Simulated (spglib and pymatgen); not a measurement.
**Sr(Li$_{2}$P)$_{2}$: a form to analyse**

```
CELL_PARAMETERS angstrom
      2.13692     1.23375     7.84468
     -2.13692     1.23375     7.84468
      0.00000    -2.46750     7.84468
ATOMIC_POSITIONS crystal
  Li 0.42983 0.42983 0.42983
  Li 0.57017 0.57017 0.57017
  Li 0.13798 0.13798 0.13798
  Li 0.86202 0.86202 0.86202
  Sr 0.00000 0.00000 0.00000
  P  0.75453 0.75453 0.75453
  P  0.24547 0.24547 0.24547
```

Question: Compute the reciprocal basis b1, b2, b3 (a_i·b_j = 2π δ_ij).

Answer: rows in 1/Å:
```
 1.4701   0.8488   0.2670
-1.4701   0.8488   0.2670
 0.0000  -1.6976   0.2670
```

Zone volume 1.999 Å⁻³.

Question: How many irreducible k-points remain of a Γ-centred 12×12×12 mesh, with time reversal?

Answer: 189 of 1728.

Coordinates from mp-570097 of the Materials Project (computed, not measured). Worked out with spglib and pymatgen to 0.01 Å.
